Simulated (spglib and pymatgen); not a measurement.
LaTmO3: a form to analyse

```cif
data_La4O12Tm4
_chemical_formula_sum 'La4 Tm4 O12'
_space_group_name_H-M_alt 'Pnma'
_space_group_IT_number 62
_space_group_name_Hall '-P 2ac 2n'
_cell_length_a 6.05144
_cell_length_b 8.46815
_cell_length_c 5.85709
_cell_angle_alpha 90.000
_cell_angle_beta 90.000
_cell_angle_gamma 90.000
loop_
_atom_site_label
_atom_site_type_symbol
_atom_site_symmetry_multiplicity
_atom_site_Wyckoff_symbol
_atom_site_fract_x
_atom_site_fract_y
_atom_site_fract_z
_atom_site_occupancy
La1 La 4 c 0.04789 0.25000 0.98508 1
Tm1 Tm 4 b 0.00000 0.00000 0.50000 1
O1 O 8 d 0.19521 0.56628 0.19354 1
O2 O 4 c 0.44546 0.25000 0.12436 1
```

Treat the ions as point charges La +3, Tm +3, O -2: what are the Madelung potentials and the lattice sum per formula unit?

Ewald energy -153.43 eV per LaTmO3 (-14803 kJ/mol). Potentials: La (4c) -28.05 V, Tm (4b) -32.08 V, O (8d) 21.07 V, O (4c) 21.11 V (zero of potential: the cell average). This is the point-charge term alone, without repulsion, polarisation or covalency.

The structure is the DFT-relaxed one (GGA, GGA+U or r2SCAN) of Materials Project entry mp-13374. Worked out with spglib and pymatgen to 0.01 Å.
